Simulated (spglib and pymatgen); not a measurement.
The cell below is in an arbitrary setting: basis, origin, orientation and order of atoms are not standard.

```
CELL_PARAMETERS angstrom
      2.93544    -4.71209     7.53770
     -4.19428    -4.71209     0.00000
      4.19428    -4.71209     0.00000
ATOMIC_POSITIONS crystal
  Cd 0.70190 0.26159 0.36857
  Cd 0.20190 0.54963 0.15661
  Cd 0.26452 0.04791 0.59571
  Cd 0.76452 0.75987 0.80767
  I  0.23321 0.53524 0.61263
  I  0.73321 0.77426 0.35165
  P  0.73321 0.34866 0.92605
  P  0.23321 0.96084 0.03823
  P  0.02471 0.21944 0.28667
  P  0.52471 0.30872 0.87595
  P  0.94171 0.09006 0.67761
  P  0.44171 0.00078 0.08833
```

Find the space group, the conventional cell and the occupied Wyckoff positions.

Monoclinic, point group 2/m, Pearson symbol mS24; the primitive cell holds 12 atoms. Sites, in one of the equivalent choices of origin:

Space group C2/c (No. 15); a = 8.389 Å, b = 9.424 Å, c = 7.642 Å, α = γ = 90.00°, β = 99.48°

```json
[
 {"atom": "Cd", "site": "8f", "symmetry": "1", "x": "0.2509", "y": "0.1440", "z": "0.2813"},
 {"atom": "P", "site": "4e", "symmetry": "2", "x": "0.0000", "y": "0.1939", "z": "0.7500"},
 {"atom": "P", "site": "8f", "symmetry": "1", "x": "0.3907", "y": "0.4554", "z": "0.0415"},
 {"atom": "I", "site": "4e", "symmetry": "2", "x": "0.0000", "y": "0.3805", "z": "0.2500"}
]
```

Coordinates from mp-29244 of the Materials Project (computed, not measured). (spglib and pymatgen; tolerance 0.01 Å.)
